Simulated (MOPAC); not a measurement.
Job for MOPAC: PM7 on H4Si2 (SMILES [SiH2]=[SiH2]).

```
PM7 1SCF PRECISE CHARGE=0 THREADS=1
H4Si2

Si     1.07252559 1     0.02753271 1    -0.11885975 1
Si    -1.07252593 1    -0.02746912 1     0.11886885 1
H      1.82711927 1     1.18692897 1     0.40257477 1
H      1.84030690 1    -1.23315566 1    -0.03708662 1
H     -1.84045498 1     1.23312623 1     0.03707168 1
H     -1.82697086 1    -1.18696311 1    -0.40256894 1
```

Program output:

```
*******************************************************************************
 **                                                                           **
 **                              MOPAC v23.2.5                                **
 **                                                                           **
 *******************************************************************************
 ** MOPAC's Digital Object Identifier: https://doi.org/10.5281/zenodo.6511958 **
 **                                                                           **
 ** Please cite the open-source release paper for use of this MOPAC version:  **
 ** J. E. Moussa and J. J. P. Stewart (2026)                                  **
 ** MOPAC: An open-source semiempirical molecular orbital program             **
 ** J. Open Source Softw., 11(119), 8025, https://doi.org/10.21105/joss.08025 **
 *******************************************************************************

                              PM7 CALCULATION RESULTS

 *******************************************************************************
 *  PM7        - The PM7 Hamiltonian to be used
 *
 *
 *
 *                 CHARGE ON SYSTEM = 0
 *
 *
 *
 *  PRECISE    - TIGHTER CRITERIA TO BE USED
 *  1SCF       - DO 1 SCF AND THEN STOP
 *  THREADS=1  - MULTI-THREADING NOT USED
 *  T=         - A TIME OF 172800.0 SECONDS REQUESTED
 *  DUMP=N     - RESTART FILE WRITTEN EVERY 7200.0 SECONDS REQUESTED
 *******************************************************************************
PM7 1SCF PRECISE CHARGE=0 THREADS=1
 H4Si2

   ATOM   CHEMICAL          X               Y               Z
  NUMBER   SYMBOL      (ANGSTROMS)     (ANGSTROMS)     (ANGSTROMS)

     1      Si          1.07252559  *   0.02753271  *  -0.11885975  *
     2      Si         -1.07252593  *  -0.02746912  *   0.11886885  *
     3       H          1.82711927  *   1.18692897  *   0.40257477  *
     4       H          1.84030690  *  -1.23315566  *  -0.03708662  *
     5       H         -1.84045498  *   1.23312623  *   0.03707168  *
     6       H         -1.82697086  *  -1.18696311  *  -0.40256894  *



          CARTESIAN COORDINATES

    NO.       ATOM           X           Y           Z

     1        Si          1.0725      0.0275     -0.1189
     2        Si         -1.0725     -0.0275      0.1189
     3         H          1.8271      1.1869      0.4026
     4         H          1.8403     -1.2332     -0.0371
     5         H         -1.8405      1.2331      0.0371
     6         H         -1.8270     -1.1870     -0.4026

 General Reference for PM7:
 "Optimization of Parameters for Semiempirical Methods VI: More Modifications to the
 NDDO Approximations and Re-optimization of Parameters", J. J. P. Stewart, J. Mol. Mod., 1:32, 19 (2013)
 https://link.springer.com/article/10.1007/s00894-012-1667-x

           Empirical Formula: H4 Si2  =     6 atoms



      MOLECULAR POINT GROUP   :   C2h


      RHF CALCULATION, NO. OF DOUBLY OCCUPIED LEVELS = 6


 -------------------------------------------------------------------------------
 PM7 1SCF PRECISE CHARGE=0 THREADS=1
 H4Si2



     1SCF WAS SPECIFIED, SO BFGS WAS NOT USED
     SCF FIELD WAS ACHIEVED


                              PM7 CALCULATION
                                                       MOPAC v23.2.5 Linux




          FINAL HEAT OF FORMATION =         59.28805 KCAL/MOL =     248.06119 KJ/MOL


          COSMO AREA              =        113.48 SQUARE ANGSTROMS
          COSMO VOLUME            =        104.97 CUBIC ANGSTROMS

          IONIZATION POTENTIAL    =          8.200589 EV
          HOMO LUMO ENERGIES (EV) =         -8.201 -1.931
          NO. OF FILLED LEVELS    =          6
          MOLECULAR WEIGHT        =         60.2026         POINT GROUP:  C2h

          MOLECULAR DIMENSIONS (Angstroms)

            Atom       Atom       Distance
            H     5    H     4     4.43126
            H     6    H     3     4.09197
           Si     1   Si     2     0.45660


          SCF CALCULATIONS        =          1





   ATOM   CHEMICAL          X               Y               Z
  NUMBER   SYMBOL      (ANGSTROMS)     (ANGSTROMS)     (ANGSTROMS)

     1      Si          1.07252559  *   0.02753271  *  -0.11885975  *
     2      Si         -1.07252593  *  -0.02746912  *   0.11886885  *
     3       H          1.82711927  *   1.18692897  *   0.40257477  *
     4       H          1.84030690  *  -1.23315566  *  -0.03708662  *
     5       H         -1.84045498  *   1.23312623  *   0.03707168  *
     6       H         -1.82697086  *  -1.18696311  *  -0.40256894  *

                             CARTESIAN COORDINATES

   1   Si        1.072525590     0.027532710    -0.118859750
   2   Si       -1.072525930    -0.027469120     0.118868850
   3    H        1.827119270     1.186928970     0.402574770
   4    H        1.840306900    -1.233155660    -0.037086620
   5    H       -1.840454980     1.233126230     0.037071680
   6    H       -1.826970860    -1.186963110    -0.402568940


           Empirical Formula: H4 Si2  =     6 atoms



      MOLECULAR POINT GROUP   :   C2h


                  EIGENVALUES
 -19.03560 -14.96730 -12.82409 -12.34744 -11.40064  -8.20059  -1.93145   1.50399
   2.25359   3.13600   5.38133   7.57751  18.56647  19.19397  19.26200  19.53130
  20.41775  21.39475  21.66411  21.90450  22.51788  23.30440


              NET ATOMIC CHARGES AND DIPOLE CONTRIBUTIONS

  ATOM NO.   TYPE          CHARGE      No. of ELECS.   s-Pop       p-Pop       d-Pop
    1         Si          -0.046800        4.0468     0.93208     3.04226     0.07246
    2         Si          -0.046800        4.0468     0.93208     3.04226     0.07246
    3          H           0.023398        0.9766     0.97660
    4          H           0.023401        0.9766     0.97660
    5          H           0.023398        0.9766     0.97660
    6          H           0.023401        0.9766     0.97660
 DIPOLE           X         Y         Z       TOTAL
 POINT-CHG.     0.000    -0.000    -0.000     0.000
 HYBRID        -0.000     0.000     0.000     0.000
 SUM            0.000     0.000     0.000     0.000


          ATOMIC ORBITAL ELECTRON POPULATIONS

     Atom    s        px        py        pz      x^2-y^2     xz        z^2       yz        xy
    1 Si   0.93208   1.02898   1.01840   0.99488   0.01649   0.01078   0.01038   0.00522   0.02959
    2 Si   0.93208   1.02898   1.01840   0.99488   0.01649   0.01078   0.01038   0.00522   0.02959
    3  H   0.97660
    4  H   0.97660
    5  H   0.97660
    6  H   0.97660

 **********************
 *                    *
 * JOB ENDED NORMALLY *
 *                    *
 **********************




 == MOPAC DONE ==
```

The run finished.

Cost: roughly 0.020 core-seconds.
